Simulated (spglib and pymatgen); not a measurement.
This cell was written in a non-standard basis with a shifted origin.

```xyz
14
Lattice="9.4529 0.0000 0.0000 -14.1794 8.1865 0.0000 14.1794 -8.1865 4.2519" Properties=species:S:1:pos:R:3 pbc="T T T"
Fe     9.0635     0.0174     2.3968
Fe    11.0687    -1.4765     2.3968
Fe     1.9069     1.0070     2.3968
Fe     2.4783    -0.3188     0.2709
Fe     0.4730     1.1751     0.2709
Fe    -4.5445     6.8780     0.2709
Te     8.6503    -2.6237     2.3968
Te     2.8915     2.3223     0.2709
Te    -2.4639     5.1996     0.2709
Te     7.4321     0.2124     0.2709
Te     4.1096    -0.5139     2.3968
Te    -0.1737     2.6854     2.3968
Tl    -3.6821     2.5782     2.3968
Tl    -8.4085     5.3070     0.2709
```

### Question
Find the space group, the conventional cell and the occupied Wyckoff positions.

### Answer
Hexagonal, point group 6/m, Pearson symbol hP14; the primitive cell holds 14 atoms. Sites, in one of the equivalent choices of origin:

Space group P6₃/m (No. 176); a = 9.4529 Å, b = 9.4529 Å, c = 4.2519 Å, α = 90.00°, β = 90.00°, γ = 120.00°

| atom | site | symmetry | x | y | z |
|---|---|---|---|---|---|
| Tl | 2d | -6.. | 0.6667 | 0.3333 | 0.2500 |
| Fe | 6h | m.. | 0.1620 | 0.1414 | 0.2500 |
| Te | 6h | m.. | 0.0444 | 0.3464 | 0.2500 |

Structure: Materials Project mp-3708, relaxed with DFT. Analysis: spglib and pymatgen, 0.01 Å.
